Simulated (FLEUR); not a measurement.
**How far to go with the basis cutoff: CdS (R3m, 2 atoms in the cell)**

```xyz
2
Lattice="0.0000 2.8954 2.8954 2.8954 0.0000 2.8954 2.8954 2.8954 0.0000" Properties=species:S:1:pos:R:3 pbc="T T T"
Cd     0.0289     0.0289     0.0289
S      1.4477     1.4477     1.4477
```

Computed with PBE, all-electron FLAPW (FLEUR), scalar-relativistic valence.

Base settings: Kmax = 3.8 1/bohr; GmaxXC = 15.2 1/bohr; xcFunctional = pbe; jspins = 1; l_soc = F; mode = hist; fermiSmearingEnergy = 0.00073499 Htr; mesh (inpgen div1-3) = 3 3 3; inpgen gamma flag = false; Gmax = 15.2 1/bohr.

Moved along: Gmax, GmaxXC.

The second cell is the first with its lattice scaled by 0.98.

The mesh stays at the base's, so the ladder's end is converged at best in this setting alone.

Only quantities that move along the ladder and can be compared are tabulated; the gap is left out on so coarse a mesh.

Core times come from one kind of shared machine, to one figure; runs under 30 s give none.

The starting cell has typed, rounded lattice constants, without a prior relaxation at this level. Its lattice was rescaled by up to half a per cent. One atom was moved a little off its site on purpose. Values depend on the basis (sphere radii, cutoffs, local orbitals), which need not be converged.

```tsv
Kmax	free energy less the last step's (meV/atom)	energy of the compressed cell less the first (meV/atom)	largest difference of a force vector from the last step's (eV/Å)	core time / last (rough)
2.25 1/bohr	3834.85	-262.68	0.107	–
2.4 1/bohr	2350.94	133.39	0.001	–
2.55 1/bohr	1515.75	106.63	0.016	–
2.69 1/bohr	891.05	57.57	0.017	–
2.82 1/bohr	537.42	88.01	0.013	–
2.94 1/bohr	367.88	74.24	0.010	–
3.18 1/bohr	137.69	73.14	0.002	0.4
3.4 1/bohr	60.26	72.83	0.001	–
3.6 1/bohr	30.94	67.33	0.001	–
3.8 1/bohr	14.98	68.76	0.000	0.4
3.99 1/bohr	7.53	69.75	0.000	0.4
4.16 1/bohr	4.02	69.96	0.000	0.6
4.42 1/bohr	1.64	69.81	0.000	0.5
4.65 1/bohr	0.77	69.60	0.000	0.6
5.03 1/bohr	0.00	69.55	0.000	1
```

Coarsest Kmax that holds the energy of the compressed cell less the first within 1 meV/atom of the last step, with all finer ones: 3.8 1/bohr, at about 0.4 of the last step's time; the step before is off by 2.2 meV/atom.

Coarsest Kmax that holds the forces within 0.02 eV/Å of the last step, with all finer ones: 2.4 1/bohr; the step before is off by 0.11 eV/Å.

Coarsest Kmax that holds the free energy within 5 meV/atom of the last step, with all finer ones: 4.16 1/bohr; the step before is off by 7.5 meV/atom.

The energy difference between the two cells stays within 1 meV/atom of the last step's from 3.8 1/bohr on, the total only from 4.65 1/bohr on: much of the error is common to both cells and cancels.

Two neighbours can agree and both be off: 3.18 1/bohr and 3.4 1/bohr differ by 0.31 meV/atom in the energy of the compressed cell less the first, yet lie about 3.3 meV/atom from the last step.
